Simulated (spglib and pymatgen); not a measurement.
**PrCdAu: a form to analyse**

Space group P-62m (No. 189); a = 7.966 Å, b = 7.966 Å, c = 4.011 Å, α = 90.00°, β = 90.00°, γ = 120.00°

| atom | site | symmetry | x | y | z |
|---|---|---|---|---|---|
| Pr | 3f | m2m | 0.0000 | 0.5945 | 0.0000 |
| Cd | 3g | m2m | 0.7436 | 0.7436 | 0.5000 |
| Au | 2d | -6.. | 0.3333 | 0.6667 | 0.5000 |
| Au | 1a | -62m | 0.0000 | 0.0000 | 0.0000 |

### Question
Compute the powder pattern for Mo Kα radiation (λ = 0.71073 Å).

### Answer
Simulated powder pattern, Mo Kα, λ = 0.71073 Å (kinematic, ideal powder, no thermal factors, no anomalous dispersion; the 30 strongest lines at most, above 1 %, up to 2θ = 45°):

```csv
2θ (°),I/Imax (%),hkl
10.24,20,(1 1 -2 0)
11.76,13,(1 0 -1 1)
14.45,73,(1 1 -2 1)
15.62,100,(2 0 -2 1)
15.67,32,(2 1 -3 0)
17.78,55,(3 0 -3 0)
18.71,48,(2 1 -3 1)
20.41,27,(0002)
20.56,11,(2 2 -4 0)
21.41,8.5,(3 1 -4 0)
23.75,11,(3 1 -4 1)
25.83,16,(2 1 -3 2)
27.20,33,(3 0 -3 2)
27.31,14,(4 1 -5 0)
27.94,43,(3 2 -5 1)
29.13,8.1,(2 2 -4 2)
29.21,8.1,(4 1 -5 1)
29.75,6.4,(3 1 -4 2)
31.61,14,(5 0 -5 1)
32.56,7.2,(1 1 -2 3)
33.13,12,(2 0 -2 3)
33.31,7.1,(4 2 -6 1)
34.33,14,(4 1 -5 2)
34.76,7.9,(2 1 -3 3)
34.94,9.4,(5 1 -6 1)
37.53,8.8,(5 2 -7 0)
40.72,13,(3 2 -5 3)
40.88,6.1,(6 1 -7 1)
43.09,11,(5 2 -7 2)
43.59,6.3,(5 3 -8 1)+(7 0 -7 1)
```

The structure is the DFT-relaxed one (GGA, GGA+U or r2SCAN) of Materials Project entry mp-1205879. (spglib and pymatgen; tolerance 0.01 Å.)
